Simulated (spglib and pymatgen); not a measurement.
TbSeClO3 in Pnma

Space group Pnma (No. 62); a = 7.331 Å, b = 7.057 Å, c = 8.919 Å, α = β = γ = 90.00°

```csv
atom,site,symmetry,x,y,z
Tb,4c,.m.,0.1059,0.2500,0.4608
Se,4c,.m.,0.2102,0.2500,0.8677
Cl,4c,.m.,0.4434,0.2500,0.3183
O,8d,1,0.1416,0.5732,0.4327
O,4c,.m.,0.2482,0.7500,0.1801
```

All O atoms are moved by 0.15 Å along [100], the rest is kept.

Q: What space group results, and how do the sites split?

A: Orthorhombic, point group mm2 (order 4, from 8), Pearson symbol oP24. Sites in one of the equivalent settings:

Space group Pmc2₁ (No. 26); a = 7.057 Å, b = 8.919 Å, c = 7.331 Å, α = β = γ = 90.00°

| atom | site | symmetry | x | y | z |
|---|---|---|---|---|---|
| Tb | 2b | m.. | 0.5000 | 0.2108 | 0.8941 |
| Tb | 2a | m.. | 0.0000 | 0.2892 | 0.1059 |
| Se | 2a | m.. | 0.0000 | 0.1177 | 0.7102 |
| Se | 2b | m.. | 0.5000 | 0.3823 | 0.2898 |
| Cl | 2a | m.. | 0.0000 | 0.4317 | 0.4434 |
| Cl | 2b | m.. | 0.5000 | 0.0683 | 0.5566 |
| O | 4c | 1 | 0.1768 | 0.1827 | 0.8380 |
| O | 4c | 1 | 0.3232 | 0.3173 | 0.1211 |
| O | 2b | m.. | 0.5000 | 0.5699 | 0.2277 |
| O | 2a | m.. | 0.0000 | 0.0699 | 0.2314 |

Structure: Materials Project mp-554903, relaxed with DFT. Worked out with spglib and pymatgen to 0.01 Å.
